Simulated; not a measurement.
# How many bands does the GW gap of Na2TeF6 (vacancy-ordered double perovskite) (Fm-3m) need?

Aim: see how the G0W0 gap of Na2TeF6 (vacancy-ordered double perovskite) (Fm-3m) on PBE moves with empty bands and screening cutoff, and what each rung costs.

Program: an electronic-structure code. Level of theory: G0W0 on PBE, plane waves, PAW. Results are calculated unless marked as measured.

## Step 1: Starting point

Symmetry: Fm-3m, No. 225, cubic system. Conventional cell: a = 8.476 Å, b = 8.476 Å, c = 8.476 Å, α = 90.00°, β = 90.00°, γ = 90.00°. Nearest to Na lie 12 F at 3.00 Å. Nearest to Te lie 6 F at 2.08 Å. F has 1 Te at 2.08 Å nearest. It derives from Rb2TeF6. Farther neighbours and most contacts between anions are not listed.

The structure was relaxed with PBE. The runs that relaxed it are not among those shown. Spin-orbit coupling is left out unless a step names it. The default PAW set here is soft_2. Its files were made with PBE.

## Step 2: 114 empty bands, screening to 48 eV

G0W0 replaces the xc potential by the self-energy, built once from these orbitals. Only a window of levels is corrected, while the sums run over the empty bands that the input names.

Input file input.yaml:

```yaml
crystal:
  lattice:
    - [0.0, 4.2378302431, 4.2378302431]
    - [4.2378302431, 0.0, 4.2378302431]
    - [4.2378302431, 4.2378302431, 0.0]
  atoms:
    - { symbol: Na, position: [0.25, 0.25, 0.25] }
    - { symbol: Na, position: [0.75, 0.75, 0.75] }
    - { symbol: Te, position: [0.0, 0.0, 0.0] }
    - { symbol: F, position: [0.245564964, 0.754435036, 0.754435036] }
    - { symbol: F, position: [0.245564964, 0.754435036, 0.245564964] }
    - { symbol: F, position: [0.754435036, 0.245564964, 0.754435036] }
    - { symbol: F, position: [0.754435036, 0.245564964, 0.245564964] }
    - { symbol: F, position: [0.754435036, 0.754435036, 0.245564964] }
    - { symbol: F, position: [0.245564964, 0.245564964, 0.754435036] }
kpoints:
  mp_grid: { grid: [4, 4, 4] }
hamiltonian:
  xc: pbe
scf:
  occupations: { method: fixed }
gw:
  n_empty_bands: 114
  ecut_chi: 48
  qp_bands: [v3, c3]
  qp_kpoints: band_edges
  screening: { model: contour_deformation }
```

Started as:

```console
> dft run input.yaml --threads 4 --pin off --max-ram 17510MiB --backend cpu --events-out ev --progress --plain --runs-dir out
```

Numbers of over 12 decimals in the logs are rounded to 6 here.

The log of the run:

```text
Engine: dft, aarch64-unknown-linux-gnu
Pseudopotentials: kind: paw
Pseudopotential: Na, paw, valence charge 9, recommended cutoff 420 eV (normal), Na.paw
Pseudopotential: Te, paw, valence charge 16, recommended cutoff 420 eV (normal), Te.paw
Pseudopotential: F, paw, valence charge 7, recommended cutoff 420 eV (normal), F.paw
Functional definition: PBE
  parameter kappa = 0.804
  parameter beta = 0.066725
  exchange = pbe_x(kappa = kappa, mu = beta*pi^2/3)
  correlation = pbe_c(beta = beta)
Crystal: 9 atoms, lattice volume = 152.216 Å³
Basis set: ecut = 420 eV, 2975 PW (Γ)
Bands: 47, of which v1, the nominal top of the filled ones, is band 38 counted from 1 (37 counted from 0)
Symmetry: 48 space group operations
Space group: Fm-3m (ITA 225), of the structure as read, at distance tolerance 5.3e-5 Å
k-points: 8 of 64
Non-local potential: Na, projectors of the file, l = 0: 3, l = 1: 2, l = 2: 1
Non-local potential: Te, projectors of the file, l = 0: 2, l = 1: 2, l = 2: 2, l = 3: 2
Non-local potential: F, projectors of the file, l = 0: 2, l = 1: 2, l = 2: 1
PAW form: soft (Blöchl's): semilocal exchange-correlation on the pseudo side does not see the compensation charge
PAW one-centre angular grid: Na, 110 points (default); XC on 64 Gauss nodes
PAW one-centre angular grid: Te, 590 points (default); XC on 64 Gauss nodes
PAW one-centre angular grid: F, 110 points (default); XC on 64 Gauss nodes
Initial density: superposition of atomic densities (neutral atoms: chi_scale 0, normalization atom), corrected by the library's trained network
Initial wavefunctions: pseudopotential atomic-orbital guess
Functional: x = pbe(κ = 0.804, μ = 0.219515), c = pbe(β = 0.066725)
SCF iter   1: F=—  HF=-14806.277714 eV  |F-HF|=—  |Δ(HF+E_count)|=         —  Δρ=1.63e-3  dr2=5.79e-3  ethr=1.77e-3  ⟨swp⟩=4.0  Hψ=1423  notcnv=0  defer=48
preconditioner: auto → Resta (q_TF=auto, 2.430 Å⁻¹)  ε∞=2.7  [insulator: Δε(μ)=3.693 eV  Ē_g=18.126 eV  n_scr=26 (ndim 8)  ℏωp=23.7 eV  f_vac=0.265  ε∞_Penn≈2.7]
SCF iter   2: F=—  HF=-14806.276527 eV  |F-HF|=—  |Δ(HF+E_count)|=   1.19e-3  Δρ=8.98e-4  dr2=8.65e-4  ethr=7.62e-6  ⟨swp⟩=2.0  Hψ=694  notcnv=0  defer=51
SCF iter   3: F=—  HF=-14806.276580 eV  |F-HF|=—  |Δ(HF+E_count)|=   5.29e-5  Δρ=2.89e-4  dr2=1.78e-4  ethr=1.14e-6  ⟨swp⟩=2.0  Hψ=537  notcnv=0  defer=50
SCF iter   4: F=—  HF=-14806.276671 eV  |F-HF|=—  |Δ(HF+E_count)|=   9.14e-5  Δρ=9.52e-5  dr2=1.08e-5  ethr=2.34e-7  ⟨swp⟩=2.0  Hψ=504  notcnv=0  defer=49
SCF iter   5: F=—  HF=-14806.276682 eV  |F-HF|=—  |Δ(HF+E_count)|=   1.10e-5  Δρ=3.50e-5  dr2=1.21e-6  ethr=1.42e-8  ⟨swp⟩=2.0  Hψ=650  notcnv=0  defer=33
SCF iter   6: F=—  HF=-14806.276682 eV  |F-HF|=—  |Δ(HF+E_count)|=   5.84e-7  Δρ=1.35e-5  dr2=2.67e-7  ethr=1.59e-9  ⟨swp⟩=2.0  Hψ=650  notcnv=0  defer=34
SCF iter   7: F=-14806.276682 eV  HF=-14806.276682 eV  |F-HF|=2.22e-8  |Δ(HF+E_count)|=   6.60e-8  Δρ=4.10e-6  dr2=2.37e-8  ethr=1.32e-10  ⟨swp⟩=10.9  Hψ=1655  notcnv=0
SCF 1 converged in 7 iterations: F = -14806.276682 eV  dr2 = 2.37e-8
  greatest PAW one-centre occupation: 0.999 electrons in one spin orbital (limit 2), on the Na atom at site 1 (counted from 0), in its partial waves of l = 0
NSCF: frozen V_eff on 8 k-points
G₀W₀ screening: q 1/8
[... further progress lines ...]
NSCF: frozen V_eff on 1 k-points
SCF converged after 7 iterations
Free energy (F): -14806.276682 eV
Harris-Foulkes:  -14806.276682 eV  (|F-HF|=2.22e-8)
Internal energy: -14806.276682 eV  (E = F + TS)
E sigma→0 (E₀):  -14806.276682 eV
Fermi energy:    2.569229 eV
--- Per-component energies (eV) ---
  E_band       = -1086.887736
  E_kinetic    = 1657.801253
  E_local      = -8148.098939  (includes V_loc(G=0)·N_el)
  E_nonlocal   = 357.054741
  E_hartree    = 3357.590264
  E_xc         = -681.764598
  E_vxc        = -818.455308  (∫ρ·V_xc dr)
  E_paw        = -6387.790196  (= ΣΔE_a)
  E_vpaw       = -850.374590  (= ΣTr[D̂ρ^β])
  E_aug_tail   = 0.011681  (compensation charges beyond the density's cutoff)
  E_ewald      = -4961.080888
  E_smearing   = -0.000000  (= −TS)
  E_closure    = 0.000000  (closes the sum)
  Σ components = -14806.276682   (vs F -14806.276682, Δ=0.00e0)
--- Band table (eV; the first three rows and the last of 8) ---
  k-point 0: bands = [... 34 lower, -0.0952, -0.0952, -0.0952, 1.7714, 6.5232, 6.9221, 6.9221, 6.9221, ... 5 higher]
  k-point 1: bands = [... 34 lower, -0.2007, -0.2007, -0.1593, 2.1139, 6.3580, 7.0810, 7.0810, 7.4652, ... 5 higher]
  k-point 2: bands = [... 34 lower, -0.3069, -0.3069, -0.2588, 2.4199, 6.2490, 7.2367, 7.2367, 8.1202, ... 5 higher]
  k-point 7: bands = [... 34 lower, -0.5681, -0.2805, -0.2805, 2.5692, 6.9203, 6.9203, 6.9300, 9.2238, ... 5 higher]
--- G₀W₀: contour deformation, 6 samples at zero and on the imaginary axis and 3 off it, 64 q-points, 114 empty bands' worth ---
  eigenvalues of the whole cell's RPA ε∞ on this k-mesh (on a slab, of 1 + 4πα/V) = 2.1345, 2.1345, 2.1345; static W/v taken at q = 0 is 0.468503
  bands read: the sum over 152 bands ends inside a degenerate multiplet in 1 slot, whose members it reads at an even weight; the widest, k=1: bands 152 to 153 (counted from 1) at 1/2 each
  gw.qp_kpoints: band_edges: 8 of 8 stored k-points solved, in 1 pass; an edge of the gap read off the rows below is read off those points alone
  `?` marks the rows in doubt; gw_qp.tsv's column doubts and the gw_qp event give each row's grounds
    ik  band        ε_KS         Σx   Σc(E_QP)       V_xc       Z   E_QP_lin       E_QP  E_QP is
     0    36     -0.0952   -31.6746     5.9482   -23.8899  0.7439    -2.0182    -1.9317  root
     0    37     -0.0952   -31.6746     5.9482   -23.8899  0.7439    -2.0182    -1.9317  root
     0    38      1.7714   -26.0912     2.9054   -21.9095  0.7977     0.4708     0.4951  root
     0    39      6.5232    -4.8616    -2.7092    -8.7984  0.8722     7.7662     7.7508  root
     0    40      6.9221   -13.7207    -2.5071   -18.2866  0.8303     9.0392     8.9809  root
     0    41      6.9221   -13.7207    -2.5071   -18.2866  0.8303     9.0392     8.9809  root
     1    36     -0.2007   -31.4437     5.9411   -23.6634  0.7427    -2.1291    -2.0399  root
     1    37     -0.1593   -31.5643     5.9585   -23.7632  0.7430    -2.0905    -2.0019  root
     1    38      2.1139   -27.2842     2.9936   -23.0871  0.7968     0.8911     0.9105  root
     1    39      6.3580   -10.5490    -2.3904   -14.5765  0.8477     8.0237     7.9950  root
     1    40      7.0810   -14.3166    -2.4818   -18.8956  0.8268     9.2428     9.1782  root
     1    41      7.0810   -14.3166    -2.4818   -18.8956  0.8268     9.2428     9.1782  root
     2    36     -0.3069   -31.2753     5.9152   -23.5249  0.7421    -2.2320    -2.1421  root
     2    37     -0.2588   -31.3906     5.9710   -23.5627  0.7418    -2.2077    -2.1156  root
     2    38      2.4199   -28.2233     3.0289   -24.0602  0.7964     1.2700     1.2858  root
     2    39      6.2490   -11.9610    -2.3061   -15.9909  0.8423     8.0044     7.9728  root
     2    40      7.2367   -14.8819    -2.4650   -19.4820  0.8234     9.4439     9.3717  root
     2    41      7.2367   -14.8819    -2.4650   -19.4820  0.8234     9.4439     9.3717  root
     3    36     -0.2981   -31.2231     5.9538   -23.4163  0.7414    -2.2441    -2.1511  root
     3    37     -0.0986   -31.6642     5.9478   -23.8797  0.7439    -2.0218    -1.9352  root
     3    38      2.2063   -27.5668     3.0077   -23.3765  0.7967     1.0055     1.0238  root
     3    39      6.5366   -10.5961    -2.3662   -14.5988  0.8466     8.2027     8.1730  root
     3    40      6.9726   -14.0213    -2.4625   -18.5389  0.8290     9.0867     9.0277  root
     3    41      6.9726   -14.0213    -2.4625   -18.5389  0.8290     9.0867     9.0277  root
[...]
6    36     -0.5679   -30.7124     5.9835   -22.8410  0.7381    -2.5589    -2.4557  root ?
[...]
6    40      7.0190   -14.2887    -2.4190   -18.7576  0.8278     9.1281     9.0689  root
     6    41      7.0190   -14.2887    -2.4190   -18.7576  0.8278     9.1281     9.0689  root
     7    36     -0.2805   -31.2932     5.9625   -23.4773  0.7415    -2.2263    -2.1339  root
     7    37     -0.2805   -31.2932     5.9625   -23.4773  0.7415    -2.2263    -2.1339  root
     7    38      2.5692   -28.5901     3.0306   -24.4625  0.7964     1.4582     1.4723  root
     7    39      6.9203   -13.8443    -2.3204   -18.1192  0.8303     8.9259     8.8748  root
     7    40      6.9203   -13.8443    -2.3204   -18.1192  0.8303     8.9259     8.8748  root
     7    41      6.9300   -13.8372    -2.4095   -18.2367  0.8304     8.9735     8.9200  root
```

It took 28 s on 4 threads of Arm Neoverse V1, shared host; peak memory 0.61 GiB; 1.7 min of CPU time.

This step gave:

```
bands summed                                 : 152
RPA ε∞ on this mesh (eigenvalues)            : 2.134, 2.134, 2.134
plane waves in the screening matrix          : 113
q-points in the mesh                         : 64
G0W0 gap on the mesh                         : 6.279 eV
k of the valence top                         : 0.25, -0.5, -0.25
k of the conduction bottom                   : 0, 0, 0
starting gap on the mesh                     : 3.680 eV
Z at the valence top                         : 0.7964
Z at the conduction bottom                   : 0.8722
least direct G0W0 gap on the computed points : 6.687 eV
```

The gap on the mesh goes from 3.68 eV to 6.28 eV, a correction of +2.60 eV, though a band edge has moved to another state.

## Step 3: 454 empty bands, screening to 120 eV

Another rung: the empty bands reach about as high as the screening cutoff, so the two stay in balance.

Edit input.yaml of step 2 so:

```diff
@@ -22,4 +22,4 @@
 gw:
-  n_empty_bands: 114
-  ecut_chi: 48
+  n_empty_bands: 454
+  ecut_chi: 120.0
   qp_bands: [v3, c3]
```

The log of the run:

```text
[...]
Crystal: 9 atoms, lattice volume = 152.216 Å³
Basis set: ecut = 420 eV, 2975 PW (Γ)
Bands: 47, of which v1, the nominal top of the filled ones, is band 38 counted from 1 (37 counted from 0)
[... 1 set-up line left out ...]
[...]
k-points: 8 of 64
[...]
SCF iter   1: F=—  HF=-14806.277714 eV  |F-HF|=—  |Δ(HF+E_count)|=         —  Δρ=1.63e-3  dr2=5.79e-3  ethr=1.77e-3  ⟨swp⟩=4.0  Hψ=1423  notcnv=0  defer=48
[...]
SCF iter   7: F=-14806.276682 eV  HF=-14806.276682 eV  |F-HF|=2.22e-8  |Δ(HF+E_count)|=   6.60e-8  Δρ=4.10e-6  dr2=2.37e-8  ethr=1.32e-10  ⟨swp⟩=10.9  Hψ=1655  notcnv=0
SCF 1 converged in 7 iterations: F = -14806.276682 eV  dr2 = 2.37e-8
[...]
NSCF: frozen V_eff on 8 k-points
G₀W₀ screening: q 1/8
[... further progress lines ...]
[...]
SCF converged after 7 iterations
Free energy (F): -14806.276682 eV
[...]
Internal energy: -14806.276682 eV  (E = F + TS)
E sigma→0 (E₀):  -14806.276682 eV
Fermi energy:    2.569229 eV
[...]
--- Band table (eV; the first three rows and the last of 8) ---
  k-point 0: bands = [... 34 lower, -0.0952, -0.0952, -0.0952, 1.7714, 6.5232, 6.9221, 6.9221, 6.9221, ... 5 higher]
  k-point 1: bands = [... 34 lower, -0.2007, -0.2007, -0.1593, 2.1139, 6.3580, 7.0810, 7.0810, 7.4652, ... 5 higher]
  k-point 2: bands = [... 34 lower, -0.3069, -0.3069, -0.2588, 2.4199, 6.2490, 7.2367, 7.2367, 8.1202, ... 5 higher]
  k-point 7: bands = [... 34 lower, -0.5681, -0.2805, -0.2805, 2.5692, 6.9203, 6.9203, 6.9300, 9.2238, ... 5 higher]
[...]
0    36     -0.0952   -31.6746     6.1049   -23.8899  0.7339    -1.8428    -1.7750  root
     0    37     -0.0952   -31.6746     6.1049   -23.8899  0.7339    -1.8428    -1.7750  root
     0    38      1.7714   -26.0912     2.8262   -21.9095  0.7855     0.3887     0.4159  root
     0    39      6.5232    -4.8616    -2.8509    -8.7984  0.8712     7.6206     7.6091  root
     0    40      6.9221   -13.7207    -2.8331   -18.2866  0.8210     8.6918     8.6549  root
     0    41      6.9221   -13.7207    -2.8331   -18.2866  0.8210     8.6918     8.6549  root
     1    36     -0.2007   -31.4437     6.0928   -23.6634  0.7329    -1.9586    -1.8883  root
     1    37     -0.1593   -31.5643     6.1133   -23.7632  0.7331    -1.9167    -1.8471  root
[...]
7    38      2.5692   -28.5901     2.9495   -24.4625  0.7820     1.3752     1.3912  root
     7    39      6.9203   -13.8443    -2.5604   -18.1192  0.8208     8.6707     8.6349  root
     7    40      6.9203   -13.8443    -2.5604   -18.1192  0.8208     8.6707     8.6349  root
     7    41      6.9300   -13.8372    -2.6907   -18.2367  0.8210     8.6744     8.6389  root
```

It took 3.9 min on 4 threads; peak memory 1.9 GiB.

Numbers from this step:

| Item | Value |
| --- | --- |
| bands summed | 492 |
| RPA ε∞ on this mesh (eigenvalues) | 2.136, 2.136, 2.136 |
| plane waves in the screening matrix | 459 |
| q-points in the mesh | 64 |
| G0W0 gap on the mesh | 6.218 eV |
| k of the valence top | 0.25, -0.5, -0.25 |
| k of the conduction bottom | 0, 0, 0 |
| starting gap on the mesh | 3.680 eV |
| Z at the valence top | 0.7820 |
| Z at the conduction bottom | 0.8712 |
| least direct G0W0 gap on the computed points | 6.543 eV |

Against the run with 4×4×4 mesh, 114 empty bands, screening to 48 eV, the gap moves by −0.06 eV.

## Step 4: The runs together

Times are wall times on 4 threads of Arm Neoverse V1, shared host, good to a factor of about two.

| mesh | files | frequency | bands summed | cutoff (eV) | start (eV) | G0W0 (eV) | time | host memory (GiB) |
| --- | --- | --- | --- | --- | --- | --- | --- | --- |
| 4×4×4 | default PAW | contour deformation | 152 | 48 | 3.680 | 6.279 | 28 s | 0.61 |
| 4×4×4 | default PAW | contour deformation | 492 | 120 | 3.680 | 6.218 | 3.9 min | 1.9 |

How the two edges are built up, in eV (the quasiparticle level is the starting level plus Σx plus Σc less Vxc):

| run | edge | start | Σx | Σc | Vxc | Z | QP |
| --- | --- | --- | --- | --- | --- | --- | --- |
| 152 bands | valence top | 2.57 | -28.59 | 3.03 | -24.46 | 0.80 | 1.47 |
| 152 bands | conduction bottom | 6.52 | -4.86 | -2.71 | -8.80 | 0.87 | 7.75 |
| 492 bands | valence top | 2.57 | -28.59 | 2.95 | -24.46 | 0.78 | 1.39 |
| 492 bands | conduction bottom | 6.52 | -4.86 | -2.85 | -8.80 | 0.87 | 7.61 |

 Where G0W0 reorders the edges (152 bands and 492 bands), the two states listed lie further apart at the start than the starting gap.

## Step 5: Outcome

| Property | Result |
| --- | --- |
| 152 bands, 48 eV | 6.279 eV |
| 492 bands, 120 eV | 6.218 eV |
| estimated limit in bands and cutoff | 6.19 eV |
| mesh and start | 4×4×4, PBE |

**Reading.** A line in one over the bands through the two rungs gives 6.19 eV, −0.03 eV from the top rung; with two points alone it is an unchecked estimate. The rungs stand 0.09 eV (152 bands) and 0.03 eV (492 bands) from it. From 152 to 492 bands the gap moves by −0.06 eV while the time grows 8.5-fold. Σc changes by −0.08 eV at the valence top and −0.14 eV at the conduction bottom, so the levels themselves move more than the gap between them. The many-body steps are scalar-relativistic: spin-orbit coupling is not in them.

[Paths, hosts, dates, memory and timing lines, banners, echoed tables and standing remarks are left out of the program output.]

[Logs are printed without paths, hosts, clocks, repeated set-up lines and the standing remarks that a program may print on its own settings, such as how far it seeks lower states.]

[Runs of the session that timed out or met a known fault of the program may be left out.]

[Cells called generated may have been cut or substituted from an entry of the Crystallography Open Database or the Materials Project.]

[Hosts, paths, dates, database ids (printed as entryN), source tags and the programs' standing remarks are cut or masked in the printed files.]
